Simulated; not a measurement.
**Ni(110) / 1 layer Cu(110) / Ni(110): resistance against film thickness**

Aim: what a thin film of another metal adds to the resistance, first Ni(110) / 1 layer Cu(110) / Ni(110).

Main program and level: unnamed code; plane-wave DFT, PBEsol, PAW files, collinear spin; ballistic transport by layer matching (Landauer), zero bias; PAW set soft_1.

## (1) Set-up

The cell holds 16 atoms: 15 Ni and 1 Cu. Cell: a = 2.492 Å, b = 3.524 Å, c = 20.034 Å, α = 90.0°, β = 90.0°, γ = 90.0°. It derives from Ni and Cu. Regions: lead, 15 atoms (15 Ni); films, 1 atom (1 Cu). The structure is stacked along c, and the current runs across the ab planes.

Coordinates:

```cif
data_structure
_symmetry_space_group_name_H-M 'P 1'
_symmetry_Int_Tables_number 1
_cell_length_a 2.4918
_cell_length_b 3.5240
_cell_length_c 20.0337
_cell_angle_alpha 90.000
_cell_angle_beta 90.000
_cell_angle_gamma 90.000
_cell_volume 175.92
loop_
_atom_site_label
_atom_site_type_symbol
_atom_site_fract_x
_atom_site_fract_y
_atom_site_fract_z
_atom_site_occupancy
Ni1 Ni 0.00000 0.00000 0.03110 1
Ni2 Ni 0.50000 0.50000 0.09329 1
Ni3 Ni 0.00000 0.00000 0.15548 1
Ni4 Ni 0.50000 0.50000 0.21767 1
Ni5 Ni 0.00000 0.00000 0.27986 1
Ni6 Ni 0.50000 0.50000 0.34205 1
Ni7 Ni 0.00000 0.00000 0.40424 1
Cu8 Cu 0.50000 0.50000 0.46890 1
Ni9 Ni 0.00000 0.00000 0.53357 1
Ni10 Ni 0.50000 0.50000 0.59576 1
Ni11 Ni 0.00000 0.00000 0.65795 1
Ni12 Ni 0.50000 0.50000 0.72014 1
Ni13 Ni 0.00000 0.00000 0.78233 1
Ni14 Ni 0.50000 0.50000 0.84452 1
Ni15 Ni 0.00000 0.00000 0.90671 1
Ni16 Ni 0.50000 0.50000 0.96890 1
```

## (2) With 1 layer

The film is laid into the lead at the lead's in-plane lattice, and the cell closes on the lead's own image. The mesh across the current, 30×20, is finer than the density's, because channels open and close sharply across the zone. Energies from -1 to 1 eV in steps of 0.036 eV cover the slope of the Fermi function at 300 K, so the program can form a conductance.

The input, input.yaml:

```yaml
crystal:
  lattice:
    - [2.4918442969, 0.0, 0.0]
    - [0.0, 3.524, 0.0]
    - [0.0, 0.0, 20.0337436905]
  atoms:
    - { symbol: Ni, position: [0.0, 0.0, 0.0310955897], spin: 1.0 }
    - { symbol: Ni, position: [0.5, 0.5, 0.0932867691], spin: 1.0 }
    - { symbol: Ni, position: [0.0, 0.0, 0.1554779486], spin: 1.0 }
    - { symbol: Ni, position: [0.5, 0.5, 0.217669128], spin: 1.0 }
    - { symbol: Ni, position: [0.0, 0.0, 0.2798603074], spin: 1.0 }
    - { symbol: Ni, position: [0.5, 0.5, 0.3420514868], spin: 1.0 }
    - { symbol: Ni, position: [0.0, 0.0, 0.4042426663], spin: 1.0 }
    - { symbol: Cu, position: [0.5, 0.5, 0.4689044103] }
    - { symbol: Ni, position: [0.0, 0.0, 0.5335661543], spin: 1.0 }
    - { symbol: Ni, position: [0.5, 0.5, 0.5957573337], spin: 1.0 }
    - { symbol: Ni, position: [0.0, 0.0, 0.6579485132], spin: 1.0 }
    - { symbol: Ni, position: [0.5, 0.5, 0.7201396926], spin: 1.0 }
    - { symbol: Ni, position: [0.0, 0.0, 0.782330872], spin: 1.0 }
    - { symbol: Ni, position: [0.5, 0.5, 0.8445220514], spin: 1.0 }
    - { symbol: Ni, position: [0.0, 0.0, 0.9067132309], spin: 1.0 }
    - { symbol: Ni, position: [0.5, 0.5, 0.9689044103], spin: 1.0 }
magnetization:
  spin_polarized: true
kpoints:
  mp_grid: { grid: [15, 11, 2] }
hamiltonian:
  xc: pbesol
  pseudopotentials: { kind: paw, paw: { folder: soft_1 }, xc_functional: pbe }
scf:
  occupations: { method: fermi_dirac, width: 0.1 }
output:
  transmission: { leads: [[0, 1]], kmesh: [30, 20], e_range: [-1.0, 1.0], de: 0.036 }
  write_potential: true
  write_density: true
  volumetric_format: npy
  elf: true
```

Started as:

```console
$ dft run input.yaml --threads 4 --pin off --max-ram 8192MiB --backend cpu --events-out ev --progress --plain --runs-dir out
```

Numbers of over 12 decimals in the logs are rounded to 6 here.

The program printed:

```text
Engine: dft, aarch64-unknown-linux-gnu
Pseudopotentials: kind: paw
Pseudopotential: Ni, paw, valence charge 18, recommended cutoff 420 eV (normal), soft_1/Ni.paw
Pseudopotential: Cu, paw, valence charge 19, recommended cutoff 420 eV (normal), soft_1/Cu.paw
Functional definition: PBEsol
  exchange = pbesol_x
  correlation = pbesol_c
Crystal: 16 atoms, lattice volume = 175.921 Å³
Basis set: ecut = 420 eV, 3421 PW (Γ)
Bands: 183, of which v1, the nominal top of the filled ones, is band 145 counted from 1 (144 counted from 0)
Symmetry: 8 space group operations
Space group: Pmmm (ITA 47), of the structure as read, at distance tolerance 5.6e-5 Å
Magnetic group: BNS 47.249 (UNI 347), of the structure as read, at distance tolerance 5.6e-5 Å
k-points: 96 of 330
Non-local potential: Ni, projectors of the file, l = 0: 3, l = 1: 2, l = 2: 3, l = 3: 1
Non-local potential: Cu, projectors of the file, l = 0: 3, l = 1: 2, l = 2: 3, l = 3: 1
PAW form: soft (Blöchl's): semilocal exchange-correlation on the pseudo side does not see the compensation charge
PAW frozen core: Ni, regenerated for the run's functional, and the local potential with it (the file was generated under x = pbe(κ = 0.804, μ = 0.219515), c = pbe(β = 0.066725))
PAW frozen core: Cu, regenerated for the run's functional, and the local potential with it (the file was generated under x = pbe(κ = 0.804, μ = 0.219515), c = pbe(β = 0.066725))
PAW one-centre angular grid: Ni, 590 points (default); XC on 64 Gauss nodes
PAW one-centre angular grid: Cu, 590 points (default); XC on 64 Gauss nodes
Initial density: superposition of atomic densities (chi_scale 0.1, normalization cell)
Starting moments: Σ|m| = 15 μB on 15 of 16 sites
Initial wavefunctions: pseudopotential atomic-orbital guess
Functional: x = pbesol(κ = 0.804, μ = 0.123457), c = pbesol(β = 0.046)
SCF iter   1: F=—  HF=-93655.568767 eV  |F-HF|=—  |Δ(HF+E_count)|=         —  Δρ=2.36e-1 (↑2.36e-1 ↓2.33e-1)  dr2=6.48e2  dr2_m=5.64e0  M=7.452 μB ∫|m|=8.026 μB  β_m=0.30  ethr=3.10e-3  ⟨swp⟩=4.6  Hψ=111029  notcnv=0  defer=935
Mixer restart at iter 1: flushing history
preconditioner: auto → Kerker (q_TF=auto, 2.964 Å⁻¹)  [metal: Δε(μ)=0.000 eV  Ē_g=8.789 eV  σ=0.100 eV  W_gap=0.00  n_scr=66 (ndim 8)  ℏωp=35.5 eV  f_vac=0.000  D(μ)=30.11/eV (n_scr^D=500)]
spin=Collinear: Kerker preconditioning applied to the charge; magnetization (m = ρ↑ − ρ↓) channel mixes plain (no charge-response kernel on spin).
SCF iter   2: F=—  HF=-93673.441691 eV  |F-HF|=—  |Δ(HF+E_count)|=    1.79e1  Δρ=1.10e-1 (↑1.05e-1 ↓1.10e-1)  dr2=4.75e1  dr2_m=2.19e-1  M=11.434 μB ∫|m|=12.284 μB  β_m=0.26  ethr=3.10e-3  ⟨swp⟩=4.3  Hψ=149828  notcnv=0  defer=3777
SCF iter   3: F=—  HF=-93659.127576 eV  |F-HF|=—  |Δ(HF+E_count)|=    1.43e1  Δρ=5.55e-2 (↑5.45e-2 ↓5.55e-2)  dr2=1.24e1  dr2_m=6.61e-2  M=10.993 μB ∫|m|=11.895 μB  β_m=0.39  ethr=3.10e-3  ⟨swp⟩=3.7  Hψ=83980  notcnv=0  defer=3997
SCF iter   4: F=—  HF=-93659.650131 eV  |F-HF|=—  |Δ(HF+E_count)|=   5.23e-1  Δρ=1.61e-2 (↑5.87e-3 ↓1.61e-2)  dr2=1.52e0  dr2_m=1.33e-1  M=10.199 μB ∫|m|=11.205 μB  β_m=0.70  ethr=3.10e-3  ⟨swp⟩=2.6  Hψ=72639  notcnv=0  defer=4029
SCF iter   5: F=—  HF=-93663.307880 eV  |F-HF|=—  |Δ(HF+E_count)|=    3.66e0  Δρ=1.90e-2 (↑1.19e-2 ↓1.90e-2)  dr2=6.98e-1  dr2_m=1.15e-1  M=9.447 μB ∫|m|=10.643 μB  β_m=0.85  ethr=5.25e-4  ⟨swp⟩=2.7  Hψ=57820  notcnv=0  defer=4067
SCF iter   6: F=—  HF=-93663.505829 eV  |F-HF|=—  |Δ(HF+E_count)|=   1.98e-1  Δρ=7.12e-3 (↑4.71e-3 ↓7.12e-3)  dr2=3.52e-1  dr2_m=4.31e-3  M=9.053 μB ∫|m|=10.263 μB  β_m=0.86  ethr=2.41e-4  ⟨swp⟩=2.0  Hψ=62765  notcnv=0  defer=4080
SCF iter   7: F=—  HF=-93663.694128 eV  |F-HF|=—  |Δ(HF+E_count)|=   1.88e-1  Δρ=2.53e-2 (↑1.18e-2 ↓2.53e-2)  dr2=2.27e0  dr2_m=9.58e-2  M=9.159 μB ∫|m|=10.353 μB  β_m=0.60  ethr=1.22e-4  ⟨swp⟩=2.1  Hψ=65670  notcnv=0  defer=4082  recentre
SCF iter   8: F=—  HF=-93663.485035 eV  |F-HF|=—  |Δ(HF+E_count)|=   2.09e-1  Δρ=5.11e-3 (↑4.12e-3 ↓5.11e-3)  dr2=8.72e-2  dr2_m=3.96e-3  M=9.108 μB ∫|m|=10.324 μB  β_m=0.65  ethr=1.22e-4  ⟨swp⟩=2.0  Hψ=68419  notcnv=0  defer=4126
SCF iter   9: F=—  HF=-93663.475673 eV  |F-HF|=—  |Δ(HF+E_count)|=   9.36e-3  Δρ=3.31e-3 (↑1.28e-3 ↓3.31e-3)  dr2=2.70e-2  dr2_m=3.60e-3  M=9.110 μB ∫|m|=10.323 μB  β_m=0.48  ethr=3.02e-5  ⟨swp⟩=2.0  Hψ=48820  notcnv=0  defer=4127
[...]
SCF iter  16: F=—  HF=-93663.473857 eV  |F-HF|=—  |Δ(HF+E_count)|=   5.12e-7  Δρ=6.13e-5 (↑3.70e-5 ↓6.13e-5)  dr2=4.74e-5  dr2_m=7.48e-7  M=9.093 μB ∫|m|=10.303 μB  β_m=0.58  ethr=1.13e-8  ⟨swp⟩=1.0  Hψ=35175  notcnv=0  defer=4127
SCF iter  17: F=—  HF=-93663.473856 eV  |F-HF|=—  |Δ(HF+E_count)|=   1.37e-6  Δρ=4.39e-5 (↑2.85e-5 ↓4.39e-5)  dr2=5.95e-6  dr2_m=6.22e-7  M=9.093 μB ∫|m|=10.303 μB  β_m=0.46  ethr=1.13e-8  ⟨swp⟩=1.1  Hψ=35166  notcnv=0  defer=4127
SCF iter  18: F=—  HF=-93663.473855 eV  |F-HF|=—  |Δ(HF+E_count)|=   4.71e-7  Δρ=4.19e-5 (↑2.26e-5 ↓4.19e-5)  dr2=6.82e-6  dr2_m=3.76e-7  M=9.093 μB ∫|m|=10.303 μB  β_m=0.40  ethr=2.06e-9  ⟨swp⟩=2.0  Hψ=63008  notcnv=0  defer=4127
SCF iter  19: F=—  HF=-93663.473856 eV  |F-HF|=—  |Δ(HF+E_count)|=   9.33e-7  Δρ=1.40e-5 (↑3.23e-6 ↓1.40e-5)  dr2=5.24e-7  dr2_m=9.18e-8  M=9.093 μB ∫|m|=10.304 μB  β_m=0.70  ethr=2.06e-9  ⟨swp⟩=2.0  Hψ=61408  notcnv=0  defer=4127
SCF iter  20: F=—  HF=-93663.473856 eV  |F-HF|=—  |Δ(HF+E_count)|=   7.77e-8  Δρ=5.03e-6 (↑3.49e-6 ↓5.03e-6)  dr2=9.80e-8  dr2_m=8.73e-9  M=9.094 μB ∫|m|=10.304 μB  β_m=0.85  ethr=1.81e-10  ⟨swp⟩=1.8  Hψ=40486  notcnv=0  defer=4127
SCF iter  21: F=—  HF=-93663.473857 eV  |F-HF|=—  |Δ(HF+E_count)|=   3.32e-8  Δρ=7.54e-6 (↑4.86e-6 ↓7.54e-6)  dr2=4.81e-7  dr2_m=6.22e-9  M=9.094 μB ∫|m|=10.304 μB  β_m=0.67  ethr=3.39e-11  ⟨swp⟩=2.0  Hψ=49836  notcnv=0  defer=4127  recentre
SCF iter  22: F=—  HF=-93663.473856 eV  |F-HF|=—  |Δ(HF+E_count)|=   1.83e-8  Δρ=3.28e-6 (↑1.78e-6 ↓3.28e-6)  dr2=4.14e-8  dr2_m=1.32e-9  M=9.094 μB ∫|m|=10.304 μB  β_m=0.51  ethr=3.39e-11  ⟨swp⟩=2.0  Hψ=54899  notcnv=0  defer=4127
SCF iter  23: F=—  HF=-93663.473856 eV  |F-HF|=—  |Δ(HF+E_count)|=  1.16e-10  Δρ=3.93e-6 (↑1.12e-6 ↓3.93e-6)  dr2=2.15e-7  dr2_m=3.44e-9  M=9.094 μB ∫|m|=10.304 μB  β_m=0.48  ethr=1.43e-11  ⟨swp⟩=2.0  Hψ=48336  notcnv=0  defer=4127
SCF iter  24: F=—  HF=-93663.473856 eV  |F-HF|=—  |Δ(HF+E_count)|=  5.53e-10  Δρ=3.51e-6 (↑8.30e-7 ↓3.51e-6)  dr2=1.61e-7  dr2_m=3.09e-9  M=9.094 μB ∫|m|=10.304 μB  β_m=0.47  ethr=1.43e-11  ⟨swp⟩=1.0  Hψ=35143  notcnv=0  defer=4127
SCF iter  25: F=-93663.473856 eV  HF=-93663.473856 eV  |F-HF|=1.97e-8  |Δ(HF+E_count)|=   1.08e-9  Δρ=1.34e-6 (↑3.47e-7 ↓1.34e-6)  dr2=1.99e-8  dr2_m=5.09e-10  M=9.094 μB ∫|m|=10.304 μB  ethr=1.43e-11  ⟨swp⟩=8.0  Hψ=144179  notcnv=0
SCF 1 converged in 25 iterations: F = -93663.473856 eV  dr2 = 1.99e-8
  greatest PAW one-centre occupation: 1.001 electrons in one spin orbital (limit 2), on the Ni atom at site 8 (counted from 0), in its partial waves of l = 1
transmission: 957 of 9504 steps passed
transmission: 1902 of 9504 steps passed
[...]
transmission: 9504 of 9504 steps passed
SCF converged after 25 iterations
Magnetization: 9.0936 μB (149.0468 up, 139.9532 down)
Absolute magnetization: 10.3183 μB (∫|ρ↑−ρ↓|, with the PAW one-centre terms)
Spin contamination: 0.1005 ħ² per cell (⟨S²⟩ above its minimum at these occupations)
Per-site moments (μB) at R_I (Å): [(0.666718, 1.027886), (0.662489, 1.027886), (0.665209, 1.027886), (0.663094, 1.027886), (0.655385, 1.027886), (0.626051, 1.027886), (0.521432, 1.027886), (0.027925, 1.027886), (0.521432, 1.027886), (0.626051, 1.027886), (0.655385, 1.027886), (0.663094, 1.027886), (0.665209, 1.027886), (0.662489, 1.027886), (0.666718, 1.027886), (0.659835, 1.027886)]
Free energy (F): -93663.473856 eV
Harris-Foulkes:  -93663.473856 eV  (|F-HF|=1.97e-8)
Internal energy: -93662.620651 eV  (E = F + TS)
E sigma→0 (E₀):  -93663.047254 eV
Entropy (-TS):   -0.853205 eV (-53.325 meV/atom)
Fermi energy:    17.502470 eV
--- Per-component energies (eV) ---
  E_band       = -4751.089979
  E_kinetic    = 5350.627379
  E_local      = -45702.596456  (includes V_loc(G=0)·N_el)
  E_nonlocal   = -836.961629
  E_hartree    = 24188.178000
  E_xc         = -1748.619547
  E_vxc        = -2266.139833  (∫ρ·V_xc dr)
  E_paw        = -26098.179536  (= ΣΔE_a)
  E_vpaw       = -9672.385759  (= ΣTr[D̂ρ^β])
  E_aug_tail   = 0.015329  (compensation charges beyond the density's cutoff)
  E_ewald      = -48818.249732
  E_core_change = 3.165541  (= ΣΔE_core)
  E_smearing   = -0.853205  (= −TS)
  E_closure    = 0.000000  (closes the sum)
  Σ components = -93663.473856   (vs F -93663.473856, Δ=0.00e0)
--- Band table (eV; the first three rows and the last of 192) ---
  k-point 0 ↑: bands = [... 141 lower, 16.8068, 16.8206, 16.8601, 16.9711, 16.9954, 17.0055, 17.0251, 17.0626, ... 34 higher]
  k-point 1 ↑: bands = [... 141 lower, 16.7494, 16.8450, 16.8469, 16.9026, 16.9215, 16.9371, 16.9601, 17.0534, ... 34 higher]
  k-point 2 ↑: bands = [... 141 lower, 16.7506, 16.8493, 16.9036, 16.9591, 16.9750, 17.0066, 17.0076, 17.0225, ... 34 higher]
  k-point 95 ↓: bands = [... 141 lower, 17.8161, 17.8181, 17.8432, 17.9851, 18.0940, 18.3217, 18.3661, 19.6441, ... 34 higher]
--- Transmission ---
  basis      : 79 plane waves across, 27 finite elements along
  points     : 176, standing for a mesh of 30 x 20
  filling    : by the input's occupations and mesh, since the crystals that have channels conduct as metals do. If one of these is a semiconductor, that mesh has misplaced its level
  energies   : 56 from -1.000000 to 0.980000 eV about the Fermi level, 0.036000 eV apart; the leads are filled to 0.000000 eV, and channels, transmission and decay are at 0.008000 eV
  crystal 0  : Ni2, at the sites [0, 1], period 2.4918 Å, over 18.69 Å; its Hamiltonian steps by up to 2.7 meV
    offset         : up to 0.0000 Å between an atom of the period and one for which it stands
    filled         : 15.7 meV under the level at which it is neutral
    channels       : 1.118333e0 up, 3.070000e0 down
    conductance    : 1.8334e15 S/m² at 300 K; may be off by some 0.0 % by where its bands' edges are placed, 1.6 % from the k-mesh, 0.6 % from the distance to neutral
    slowest decay  : 0.0410 /Å at (0.4667, 0.3500)
  junction   : crystal 0 to crystal 0, -0.00 to 17.54 Å
    transmission   : 1.091802e0 up, 1.575851e0 down
    conductance    : 1.1595e15 S/m² at 300 K (1.1656e15 on every other point, 1.1552e15 on every other energy)
    error estimate : 0.4 % from the energy spacing and 1.3 % from band edges of the leads and from resonances (wavevectors taken as independent; lower de), 1.8 % from the k-mesh, 2.3 % from the steps of its leads' Hamiltonians or their offsets (lay more layers), 0.2 % from the distance to neutral
    resistance     : 5.0757e-5 Ω µm² beyond half of each lead's own
```

Wall time 27 min (4 threads of Arm Neoverse V1, shared host); peak memory 4.2 GiB.

Numbers from this step:

```
free energy                                                                : -93663.4739 eV
energy at zero smearing                                                    : -93663.0473 eV
Fermi energy                                                               : 17.50 eV
magnetization                                                              : 9.094 μB
absolute magnetization                                                     : 10.32 μB
cell area                                                                  : 8.781 Å²
step of the lead's potential                                               : 2.7 meV
ballistic conductance of the lead                                          : 1.83e15 S/m²
estimated errors of the lead's conductance                                 : 0, 1.6, 0.6 % (band edges, k-mesh, distance from neutral)
lead conductance per cell                                                  : 2.078 G₀
conductance of the junction                                                : 1.16e15 S/m²
junction conductance per cell                                              : 1.314 G₀
estimated errors of the junction's conductance                             : 0.4, 1.3, 1.8, 2.3, 0.2 % (energy step, band edges, k-mesh, leads' steps, distance from neutral)
area resistance that the stack adds (contact term taken off, spin by spin) : 0.05076 fΩ m²
```

Per spin. The transmission, zone mean by energy, zero at the Fermi level:

| energy (eV) | T up | T down |
| --- | --- | --- |
| -1.000 | 1.76 | 1.27 |
| -0.964 | 1.77 | 1.32 |
| -0.892 | 1.86 | 1.41 |
| -0.856 | 1.85 | 1.45 |
| -0.784 | 1.95 | 1.51 |
| -0.748 | 1.96 | 1.48 |
| -0.676 | 2.03 | 1.44 |
| -0.640 | 1.98 | 1.43 |
| -0.568 | 1.54 | 1.41 |
| -0.532 | 1.29 | 1.41 |
| -0.460 | 0.977 | 1.40 |
| -0.424 | 0.896 | 1.41 |
| -0.352 | 0.926 | 1.39 |
| -0.316 | 0.946 | 1.36 |
| -0.244 | 0.993 | 1.37 |
| -0.208 | 1.01 | 1.37 |
| -0.136 | 1.05 | 1.41 |
| -0.100 | 1.06 | 1.42 |
| -0.028 | 1.08 | 1.52 |
| 0.008 | 1.09 | 1.58 |
| 0.080 | 1.11 | 1.51 |
| 0.116 | 1.12 | 1.45 |
| 0.188 | 1.15 | 1.25 |
| 0.224 | 1.16 | 1.18 |
| 0.296 | 1.18 | 1.09 |
| 0.332 | 1.20 | 1.06 |
| 0.404 | 1.21 | 0.988 |
| 0.440 | 1.21 | 0.999 |
| 0.512 | 1.24 | 1.02 |
| 0.548 | 1.24 | 1.04 |
| 0.620 | 1.25 | 1.07 |
| 0.656 | 1.25 | 1.07 |
| 0.728 | 1.27 | 1.11 |
| 0.764 | 1.28 | 1.12 |
| 0.836 | 1.29 | 1.15 |
| 0.872 | 1.30 | 1.15 |
| 0.944 | 1.30 | 1.17 |
| 0.980 | 1.31 | 1.19 |

Per spin. The open channels, zone mean by energy, zero at the Fermi level:

| energy (eV) | lead up | lead down |
| --- | --- | --- |
| -1.000 | 2.80 | 2.29 |
| -0.964 | 2.80 | 2.34 |
| -0.892 | 2.97 | 2.55 |
| -0.856 | 2.98 | 2.62 |
| -0.784 | 3.18 | 2.63 |
| -0.748 | 3.22 | 2.62 |
| -0.676 | 3.41 | 2.55 |
| -0.640 | 3.31 | 2.48 |
| -0.568 | 2.47 | 2.48 |
| -0.532 | 1.88 | 2.53 |
| -0.460 | 1.18 | 2.49 |
| -0.424 | 0.953 | 2.51 |
| -0.352 | 0.972 | 2.55 |
| -0.316 | 0.988 | 2.53 |
| -0.244 | 1.05 | 2.64 |
| -0.208 | 1.06 | 2.66 |
| -0.136 | 1.08 | 2.78 |
| -0.100 | 1.09 | 2.80 |
| -0.028 | 1.10 | 2.95 |
| 0.008 | 1.12 | 3.07 |
| 0.080 | 1.14 | 3.12 |
| 0.116 | 1.16 | 3.17 |
| 0.188 | 1.19 | 2.44 |
| 0.224 | 1.20 | 2.10 |
| 0.296 | 1.21 | 1.70 |
| 0.332 | 1.23 | 1.51 |
| 0.404 | 1.23 | 1.09 |
| 0.440 | 1.24 | 1.09 |
| 0.512 | 1.27 | 1.09 |
| 0.548 | 1.27 | 1.11 |
| 0.620 | 1.28 | 1.14 |
| 0.656 | 1.27 | 1.14 |
| 0.728 | 1.29 | 1.20 |
| 0.764 | 1.31 | 1.21 |
| 0.836 | 1.32 | 1.23 |
| 0.872 | 1.33 | 1.21 |
| 0.944 | 1.34 | 1.24 |
| 0.980 | 1.35 | 1.25 |

Transmission over k1 and k2. At 0.0080 eV from the Fermi level, spin up.

Ten even steps from '0' (0.00) to '9' (2.00):
```
944444499999999999999999444444
044444444999999999999944444444
044444444449999999994444444444
004444444454999999945444444440
004444444544449994444544444440
004444444444444444444444444440
004444444444444444444444444440
000445444444444444444444454400
000454444444444444444444445400
000444444444444444444444444400
000454444444444444444444445400
000445444444444444444444454400
004444444444444444444444444440
004444444444444444444444444440
004444444544449994444544444440
004444444454999999945444444440
044444444449999999994444444444
044444444999999999999944444444
944444499999999999999999444444
999999999999990009999999999999
```
Columns: k1 (b1) from -0.5 to 0.467; rows upwards: k2 (b2) from -0.5 to 0.45.

Open channels over k1 and k2. At 0.0080 eV from the Fermi level, spin up.

Ten even steps from '0' (0.00) to '9' (2.00):
```
955555599999999999999999555555
055555555999999999999955555555
055555555559999999995555555555
005555555555999999955555555550
005555555555559995555555555550
005555555555555555555555555550
005555555555555555555555555550
000555555555555555555555555500
000555555555555555555555555500
000555555555555555555555555500
000555555555555555555555555500
000555555555555555555555555500
005555555555555555555555555550
005555555555555555555555555550
005555555555559995555555555550
005555555555999999955555555550
055555555559999999995555555555
055555555999999999999955555555
955555599999999999999999555555
999999999999990009999999999999
```
Columns: k1 (b1) from -0.5 to 0.467; rows upwards: k2 (b2) from -0.5 to 0.45.

Transmission over k1 and k2. At 0.0080 eV from the Fermi level, spin down.

Values, 12 rows by 16 columns, each cell a mean:
```
0.00 0.66 2.10 2.18 2.14 2.13 1.93 1.53 1.26 1.74 2.05 2.13 2.16 2.20 1.73 0.00
0.12 0.86 1.81 2.01 2.03 2.04 1.94 1.88 1.82 1.91 1.98 2.07 1.98 2.01 1.45 0.38
0.89 0.96 1.58 1.64 1.68 1.76 1.80 1.96 2.01 1.87 1.76 1.78 1.56 1.73 1.26 0.90
1.16 1.07 1.25 1.41 1.67 1.68 1.13 1.70 2.15 1.18 1.41 1.75 1.54 1.32 1.13 1.13
1.97 1.54 1.17 1.05 1.58 1.64 1.25 2.03 2.22 1.56 1.39 1.74 1.28 1.04 1.28 1.82
2.35 2.29 1.63 1.00 1.39 1.65 1.39 2.21 2.24 1.81 1.48 1.66 1.09 1.18 2.06 2.34
2.26 1.94 1.28 1.01 1.51 1.65 1.32 2.11 2.23 1.68 1.44 1.71 1.21 1.06 1.57 2.15
1.33 1.15 1.16 1.22 1.65 1.64 1.16 1.91 2.19 1.40 1.35 1.76 1.43 1.15 1.11 1.27
1.12 1.00 1.47 1.60 1.68 1.68 1.47 1.74 2.05 1.46 1.59 1.69 1.64 1.58 1.20 1.05
0.37 0.96 1.71 1.83 1.87 1.99 1.94 1.97 1.94 1.96 1.95 2.02 1.69 1.92 1.38 0.62
0.00 0.64 1.96 2.15 2.14 2.09 1.93 1.68 1.53 1.81 2.02 2.12 2.15 2.12 1.55 0.07
0.00 0.78 2.22 2.19 1.79 2.13 1.91 1.32 0.91 1.66 2.05 1.97 1.97 2.24 1.94 0.00
```
Columns: k1 (b1) from -0.5 to 0.467; rows upwards: k2 (b2) from -0.5 to 0.45.

Spin density in the ca plane at fractional y = 0.500, with atoms of Ni and Cu within 0.2 Å of it.

Ten even steps from '0' (0.0 e/Å³) to '9' (2.2 e/Å³), each cell a mean:
```
00000000000000000000000000000000000000000000
00000000000000000000000000000000000000000000
00032000013100001310000000000013000002300000
00296000039400004920000000000049200006910001
00153000026200002610000000000026100004510000
00000000001000000000000000000000000000000000
00000000000000000000000000000000000000000000
00000000000000000000000000000000000000000000
```
Columns run along c (16.0 Å, from fractional 0.04 to 0.84 of the cell), rows up along a (2.5 Å). Atoms in or near the plane, at fractional coordinates: Ni at (0.09, 0.50), Ni at (0.22, 0.50), Ni at (0.34, 0.50), Cu at (0.47, 0.50), Ni at (0.60, 0.50), Ni at (0.72, 0.50).

(Continued in part 2 of 3.)

[Logs are printed without paths, hosts, clocks, repeated set-up lines and the standing remarks that a program may print on its own settings, such as how far it seeks lower states.]

[Hosts, paths, dates, database ids (printed as entryN), source tags and the programs' standing remarks are cut or masked in the printed files.]
